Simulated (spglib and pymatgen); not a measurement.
Space group Pbcn (No. 60); a = 4.7563 Å, b = 6.1110 Å, c = 5.2373 Å, α = 90.00°, β = 90.00°, γ = 90.00°

```
atom  site  symmetry       x       y       z
----  ----  --------  ------  ------  ------
W       8d         1  0.2448  0.1236  0.0812
C       4c       .2.  0.0000  0.3783  0.2500
```

In the conventional cell, repeated periodically, the C atom at (0.0000, 0.3783, 0.2500) of the first cell is removed; no atom relaxes.

Problem. What space group results, and how do the sites split?

Solution. Monoclinic, point group 2 (order 2, from 8), Pearson symbol mP11. Sites in one of the equivalent settings:

Space group P2 (No. 3); a = 4.756 Å, b = 6.111 Å, c = 5.237 Å, α = 90.00°, β = 90.00°, γ = 90.00°

```tsv
atom	site	symmetry	x	y	z
W	2e	1	0.7552	0.1236	0.1688
W	2e	1	0.2448	0.8764	0.3312
W	2e	1	0.2552	0.3764	0.3312
W	2e	1	0.7448	0.6236	0.1688
C	1d	2	0.5000	0.1217	0.5000
C	1c	2	0.5000	0.8783	0.0000
C	1b	2	0.0000	0.6217	0.5000
```

Coordinates from mp-2034 of the Materials Project (computed, not measured). (spglib and pymatgen; tolerance 0.01 Å.)
